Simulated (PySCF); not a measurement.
Gas-phase reaction: 2 (CH3)3SiCl ⇌ SiH4 + H2 + Si(CH3)4 + 2 CCl

Energies from PySCF, thermal terms from the rigid-rotor harmonic-oscillator model, ideal gas at 1 bar. † marks an energy on the PBE0/def2-TZVP geometry and frequencies; other levels use their own. MP2 freezes the core. 6-31G* has spherical d functions here. Open shells (unrestricted): CCl (multiplicity 2); the rest are closed-shell singlets. Spin-orbit splitting is ignored; it lowers the true energy and changes the entropy of CCl. B3LYP is the form with VWN-RPA correlation. MP2 isn't extrapolated to the basis-set limit.

B3LYP/def2-TZVP† gives ΔH°(298 K) = 1304 kJ.

**Question.** What do B3LYP/6-31G*, LDA/def2-TZVP†, MP2/def2-TZVPP† give?

**Answer.** B3LYP/6-31G*: 1328 kJ; LDA/def2-TZVP†: 1517 kJ; MP2/def2-TZVPP†: 1439 kJ. For scale, ΔH°(298 K) is 1304 kJ at this level, 1382 kJ at ωB97M-V/def2-TZVP†, and runs from 1192 to 1517 kJ over the 18 levels computed.
